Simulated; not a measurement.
## BiP (hypothetical, Fm-3m): thermal expansion from first principles

Wanted: α(T), C_P(T) and B(T) of BiP (hypothetical) in the quasi-harmonic approximation. The crystal structure is hypothetical: it was made by swapping elements on a known structure type.

Method: DFT PBEsol, scalar-relativistic, plane waves, PAW.

This is a report of a sequence of runs, with most program output left out.

## Step 1: The structure

The structure is cubic, space group Fm-3m (No. 225). The conventional cell has a = 4.825 Å, b = 4.825 Å, c = 4.825 Å, α = 90.00°, β = 90.00°, γ = 90.00°. Bi has 6 P at 2.41 Å nearest. Nearest to P lie 6 Bi at 2.41 Å. Farther neighbours are not listed.

## Step 2: Probe on a coarse mesh

A cheap single point shows whether the cell is a metal or an insulator and how far it is from rest; that sets the k-mesh and the occupations of what follows.

File input.yaml:

```yaml
crystal:
  lattice:
    - [0.0, 2.41252, 2.41252]
    - [2.41252, 0.0, 2.41252]
    - [2.41252, 2.41252, 0.0]
  atoms:
    - { symbol: Bi, position: [0.5, 0.5, 0.5] }
    - { symbol: P, position: [0.0, 0.0, 0.0] }
kpoints:
  mp_grid: { grid: [6, 6, 6] }
hamiltonian:
  xc: pbesol
scf:
  occupations: { method: gaussian, width: 0.1 }
output:
  forces: true
  stress: true
  eigenvalues: true
```

Run with:

```bash
dft run input.yaml --threads 4 --pin off --max-ram 8192MiB --backend cpu --events-out ev --progress --plain --runs-dir out
```

It took 0.37 s on 4 threads of Intel Xeon Platinum 8488C (Sapphire Rapids), shared host; peak memory 0.34 GiB; 0.8 s of CPU time.

Numbers from this step:

| Item | Value |
| --- | --- |
| pressure | 127.2 GPa |
| volume per atom | 14.04 Å³ |
| gap on the k-mesh | 0 eV |

The start is under 127 GPa at this level and looks like a metal on this mesh.

## Step 3: A loose first relaxation

The start is far from rest, so a relaxation with loose thresholds first brings it near the minimum.

Edit input.yaml of step 2 so:

```diff
@@ -9,3 +9,3 @@
 kpoints:
-  mp_grid: { grid: [6, 6, 6] }
+  mp_grid: { grid: [8, 8, 8] }
 hamiltonian:
@@ -18 +18,6 @@
   eigenvalues: true
+relax:
+  adjacent_minimum: "off"
+  f_tol: 0.05
+  max_steps: 80
+  cell: { stress_tol: 0.5 }
```

The job ended after 3.4 s (4 threads; peak memory 0.39 GiB).

Step by step:

```csv
step,energy less that of the first step (eV),largest force component (eV/Å),pressure (GPa),volume (Å³)
1,0.0000,0.0000,126.88,28.08
2,-2.5572,0.0000,69.04,32.39
3,-4.0359,0.0000,34.50,37.12
4,-4.7382,0.0000,11.16,42.29
5,-4.8551,0.0000,1.77,45.31
6,-4.8584,0.0000,-0.06,45.98
7*,-4.9700,0.0000,3.60,45.98
8,-4.9893,0.0000,1.01,47.36
9,-4.9910,0.0000,0.07,47.93
10*,-4.9915,0.0000,0.06,47.93
```

Relaxation steps marked * repeat the geometry before them on a plane-wave basis chosen anew for their cell, so energy and pressure can jump there.

Forces are held to the 48 operations that the run works with; a distortion that breaks them can't arise in this run.

```csv
cell as run,before,after,change
a (Å),3.412,4.077,+19.5 %
b (Å),3.412,4.077,+19.5 %
c (Å),3.412,4.077,+19.5 %
volume (Å³/atom),14.04,23.96,+70.7 %
```

Final coordinates:

```
Bi P
1.0
     0.00000    2.88306    2.88306
     2.88306    0.00000    2.88306
     2.88306    2.88306    0.00000
Bi P
1 1
Direct
  0.50000 0.50000 0.50000
  0.00000 0.00000 0.00000
```

This step gave:

```
pressure        : 0.06133 GPa
volume per atom : 23.96 Å³
```

The relaxation ends with a pressure of 0.06 GPa.

## Step 4: Relaxation

Phonons are second derivatives about a minimum, so cell and atoms are relaxed first, inside the symmetry of the start.

File input.yaml:

```yaml
crystal:
  lattice:
    - [0.0, 2.8830626887, 2.8830626887]
    - [2.8830626887, 0.0, 2.8830626887]
    - [2.8830626887, 2.8830626887, 0.0]
  atoms:
    - { symbol: Bi, position: [0.5, 0.5, 0.5] }
    - { symbol: P, position: [0.0, 0.0, 0.0] }
kpoints:
  mp_grid: { grid: [12, 12, 12] }
hamiltonian:
  xc: pbesol
scf:
  occupations: { method: gaussian, width: 0.1 }
output:
  forces: true
  stress: true
  eigenvalues: true
  write_density: true
  write_potential: true
  elf: true
  volumetric_format: npy
relax:
  adjacent_minimum: "off"
  f_tol: 0.005
  max_steps: 80
  cell: { stress_tol: 0.05 }
```

Elapsed: 3.7 s, on 4 threads; peak memory 0.45 GiB.

Little changed from the start: no atom moved by 0.005 Å and no cell edge by 0.1 %.

This step gave:

- pressure: -2.43e-4 GPa
- volume per atom: 24.00 Å³

ELF in the ac plane of the cell as run, not the conventional one, at fractional y = 0.500, with atoms of Bi within 0.2 Å of it. It is the smooth field of the valence electrons, not physical close to the nuclei.

Values, 14 rows by 14 columns, each cell a mean:
```
0.12 0.13 0.18 0.22 0.23 0.21 0.16 0.12 0.12 0.14 0.18 0.19 0.17 0.13
0.15 0.17 0.24 0.29 0.31 0.30 0.26 0.20 0.15 0.15 0.18 0.21 0.20 0.17
0.19 0.23 0.31 0.36 0.40 0.40 0.38 0.34 0.27 0.21 0.18 0.20 0.21 0.19
0.19 0.25 0.34 0.40 0.44 0.43 0.43 0.43 0.36 0.29 0.21 0.18 0.18 0.18
0.17 0.24 0.35 0.42 0.41 0.29 0.24 0.32 0.42 0.39 0.29 0.21 0.15 0.14
0.13 0.20 0.33 0.42 0.38 0.19 0.10 0.12 0.30 0.42 0.36 0.27 0.15 0.12
0.11 0.15 0.27 0.38 0.42 0.24 0.14 0.25 0.12 0.32 0.43 0.34 0.20 0.12
0.11 0.12 0.22 0.32 0.42 0.36 0.15 0.14 0.10 0.24 0.43 0.38 0.26 0.16
0.14 0.13 0.17 0.24 0.35 0.42 0.36 0.24 0.19 0.29 0.43 0.40 0.30 0.21
0.17 0.17 0.17 0.19 0.28 0.35 0.42 0.42 0.38 0.41 0.44 0.40 0.31 0.23
0.19 0.20 0.20 0.19 0.19 0.24 0.32 0.38 0.42 0.42 0.40 0.36 0.29 0.22
0.17 0.19 0.21 0.20 0.17 0.17 0.22 0.27 0.33 0.35 0.34 0.31 0.24 0.18
0.13 0.15 0.19 0.20 0.17 0.13 0.12 0.15 0.20 0.24 0.25 0.23 0.17 0.13
0.11 0.13 0.17 0.19 0.17 0.14 0.11 0.11 0.13 0.17 0.19 0.19 0.15 0.12
```
Columns run along a (4.1 Å), rows up along c (4.1 Å). Atoms in or near the plane, at fractional coordinates: Bi at (0.50, 0.50).

Valence density in the ac plane of the cell as run, not the conventional one, at fractional y = 0.500, with atoms of Bi within 0.2 Å of it. It is the smooth field of the valence electrons, not physical close to the nuclei.

Ten even steps from '0' (0.1 e/Å³) to '9' (7.7 e/Å³), each cell a mean:
```
00000000000000
00000000000000
00000000000000
00001111000000
00002454100000
00003687410000
00002599741000
00001379851000
00000135641000
00000012321000
00000000000000
00000000000000
00000000000000
00000000000000
```
Columns run along a (4.1 Å), rows up along c (4.1 Å). Atoms in or near the plane, at fractional coordinates: Bi at (0.50, 0.50).

Electrostatic potential energy in the ac plane of the cell as run, not the conventional one, at fractional y = 0.500, with atoms of Bi within 0.2 Å of it. With pseudopotentials it is smooth inside the atoms' cores, unlike the true potential.

Ten even steps from '0' (-87 eV) to '9' (13 eV), each cell a mean:
```
99999999999999
99999999999999
99988889999999
99987667899999
99975223689999
99984100368999
99985100037999
99997400026899
99998741126899
99999875457899
99999998878899
99999999999999
99999999999999
99999999999999
```
Columns run along a (4.1 Å; values clipped at the 3rd and 97th percentile), rows up along c (4.1 Å). Atoms in or near the plane, at fractional coordinates: Bi at (0.50, 0.50).

## Step 5: Tight relaxation

The thresholds are tightened for a last relaxation ahead of the phonons, and where mesh or smearing change with them the cell follows.

File input.yaml:

```yaml
crystal:
  lattice:
    - [0.0, 2.8846129379, 2.8846129379]
    - [2.8846129379, 0.0, 2.8846129379]
    - [2.8846129379, 2.8846129379, 0.0]
  atoms:
    - { symbol: Bi, position: [0.5, 0.5, 0.5] }
    - { symbol: P, position: [0.0, 0.0, 0.0] }
kpoints:
  mp_grid: { grid: [12, 12, 12] }
hamiltonian:
  xc: pbesol
scf:
  occupations: { method: methfessel_paxton, width: 0.15 }
output:
  forces: true
  stress: true
  eigenvalues: true
relax:
  adjacent_minimum: "off"
  f_tol: 0.001
  max_steps: 60
  cell: { stress_tol: 0.01 }
```

Wall time 1.8 s (4 threads); peak memory 0.44 GiB.

Little changed from the start: no atom moved by 0.005 Å and no cell edge by 0.1 %.

This step gave:

```
pressure : 0.008549 GPa
```

The residual pressure is 0.0085 GPa, small enough for phonons.

## Step 6: Phonons on strained cells, q-mesh 2×2×2

Thermal expansion follows from how the free energy of the vibrations (and of the electrons in a metal) changes with strain, so the program makes strained cells, their phonons and a fit in one run.

input.yaml, the sections that differ from step 5:

```yaml
output:
  eigenvalues: true
phonons:
  method: dfpt
  qmesh: [2, 2, 2]
  temperatures: { t_max: 800.0, t_step: 50 }
  thermal_expansion: {}
# crystal, kpoints, hamiltonian, scf: as in step 5
# relax: removed
```

Elapsed: 65 s, on 4 threads; peak memory 1.3 GiB.

The run ended with an error.

The program's message: “vibrations stand at or below zero in cell 4 (0.375 modes a cell, the lowest at -165.3 cm⁻¹): the crystal is at no minimum there, or its k-points are too few: type the crystal that it becomes, another …”

## Step 7: Phonons on strained cells, q-mesh 4×4×4

Edit input.yaml of step 6 so:

```diff
@@ -18,3 +18,3 @@
   method: dfpt
-  qmesh: [2, 2, 2]
+  qmesh: [4, 4, 4]
   temperatures: { t_max: 800.0, t_step: 50 }
```

Elapsed: 5.1 min, on 4 threads; peak memory 3.5 GiB.

The run ended with an error.

The program's message: “vibrations stand at or below zero in cell 4 (0.047 modes a cell, the lowest at -165.3 cm⁻¹): the crystal is at no minimum there, or its k-points are too few: type the crystal that it becomes, another …”

## Step 8: Phonons of the refused cell

The study refused this cell, so its phonons are run alone to see which modes are imaginary.

input.yaml, the sections that differ from step 7:

```yaml
phonons:
  method: dfpt
  qmesh: [4, 4, 4]
  temperatures: { t_max: 1000, t_step: 50 }
  qpath:
    path:
      - [[0.0, 0.0, 0.0], [0.5, 0.0, 0.5], [0.625, 0.25, 0.625]]
      - [[0.375, 0.375, 0.75], [0.0, 0.0, 0.0], [0.5, 0.5, 0.5], [0.5, 0.25, 0.75], [0.5, 0.0, 0.5]]
    npoints: 10
# crystal, kpoints, hamiltonian, scf, output: as in step 7
```

Elapsed: 2.9 min, on 4 threads; peak memory 2.9 GiB.

Numbers from this step:

```yaml
gamma_frequencies: -165.2, -165.2, -165.2, 0, 0, 0 cm⁻¹ (negative: imaginary)
lowest_frequency_on_the_path: -165.2 cm⁻¹
point_group: m-3m
highest_frequency: 268.5 cm⁻¹
```

No LO-TO term. Phonon branches along the path, in cm⁻¹:

```csv
point,branch 1,branch 2,branch 3,branch 4,branch 5,branch 6
Γ,-165,-165,-165,0,0,0
halfway,24,24,88,112,112,233
X,31,31,54,147,147,160
halfway,39,52,56,160,161,176
U,52,56,76,149,187,217
jump to K,52,56,76,149,187,217
halfway,43,63,92,148,226,251
Γ,-165,-165,-165,0,0,0
halfway,50,50,82,204,204,240
L,75,75,119,234,234,257
halfway,60,66,103,185,194,239
W,52,52,84,153,153,232
halfway,47,56,60,157,159,200
X,31,31,54,147,147,160
```

The phonon density of states has structure finer than the step of the table below, so its rows give means over 20 cm⁻¹, whole bins alone (the curve runs from -168 to 268 cm⁻¹). Peaks (cm⁻¹: height): 52.5: 0.0878, 97.5: 0.0315, 232.5: 0.0382.

Tetrahedra on 20 20 20, mean over bins of 5 cm⁻¹. Phonon density of states against wavenumber; means over each step:

wavenumber (cm⁻¹), phonon density of states (1/cm⁻¹/cell) and a bar:
```
     -140     0.0002 
     -120     0.0003 
     -100     0.0003 
      -80     0.0004 
      -60     0.0004 
      -40     0.0005 
      -20     0.0006 
        0     0.0009 
       20     0.0033 #
       40     0.0289 ##############
       60     0.0634 ##############################
       80     0.0253 ############
      100     0.0264 ############
      120     0.0076 ####
      140     0.0166 ########
      160     0.0248 ############
      180     0.0197 #########
      200     0.0203 ##########
      220     0.0261 ############
      240     0.0255 ############
```

No LO-TO term. Modes at Γ, with each element's share of the kinetic energy (negative means imaginary):

```csv
mode,frequency (cm⁻¹),symmetry,Bi %,P %
1,-165.2,T1u,13,87
2,-165.2,T1u,13,87
3,-165.2,T1u,13,87
4,0.0,T1u,87,13
5,0.0,T1u,87,13
6,0.0,T1u,87,13
```

Displacements in mode 3 (-165.2 cm⁻¹), the largest set to 1:
```
Bi1  0.00  0.07 -0.15
P2   0.00 -0.50  1.00
```

The modes has structure finer than the step of the table below, so its rows give means over 20 cm⁻¹, whole bins alone (the curve runs from -175 to 286 cm⁻¹). Peaks (cm⁻¹: height): Bi 54.2: 0.0805, 94.9: 0.0290; P 164.6: 0.0256, 187.8: 0.0219, 202.3: 0.0232, 231.4: 0.0341.

Phonopy on the run's constants, 17x17x17 mesh, Gaussian sigma 3.3 cm⁻¹. Modes against wavenumber; means over each step; values in 1/cm⁻¹/cell:

```csv
wavenumber (cm⁻¹),Bi,P
-160,5.6e-6,3.8e-5
-140,5.4e-5,3.0e-4
-120,3.5e-5,1.5e-4
-100,1.5e-4,4.1e-4
-80,1.3e-4,2.4e-4
-60,7.2e-5,6.6e-5
-40,3.4e-4,1.0e-4
-20,6.7e-4,1.4e-5
0,3.4e-4,6.4e-6
20,0.00374,1.5e-4
40,0.0284,6.5e-4
60,0.0615,0.00129
80,0.0243,0.00143
100,0.0244,0.00176
120,0.00333,0.00473
140,2.0e-4,0.0165
160,4.3e-4,0.0244
180,4.8e-4,0.0186
200,4.5e-4,0.0195
220,3.9e-4,0.0257
240,2.9e-4,0.0255
260,1.9e-4,0.00843
```

The lowest solved frequency is -165 cm⁻¹, so the cell is unstable here and gives no valid free energy.

## Step 9: Summary of results

```json
{
  "lowest frequency at the solved wavevectors": "-165 cm⁻¹"
}
```

In words: With imaginary harmonic modes at the relaxed cell the quasi-harmonic free energy is undefined, so no expansion is obtained for this phase at this level. The softest solved mode is 165i cm⁻¹ at q = (0, 0, 0), and 1 of 8 solved wavevectors carry a mode beyond 8i cm⁻¹. In a metal soft modes also hang on the k-mesh and the smearing, which were not converged here. The program warned that a few bands missed the eigensolver's threshold in at least one of the runs. The PAW files were made for PBE and are used here under another functional, for which the program regenerates the frozen cores.

[Logs are printed without paths, hosts, clocks, repeated set-up lines and the standing remarks that a program may print on its own settings, such as how far it seeks lower states.]

[Hosts, paths, dates, database ids (printed as entryN), source tags and the programs' standing remarks are cut or masked in the printed files.]

[A step with changed settings may run another functional than the one named; its input shows which.]

[Pressures of single members of a volume series are the stress at the run's cutoff; with an incomplete basis they can lie off −dE/dV of the same runs, and they are not shown converged.]
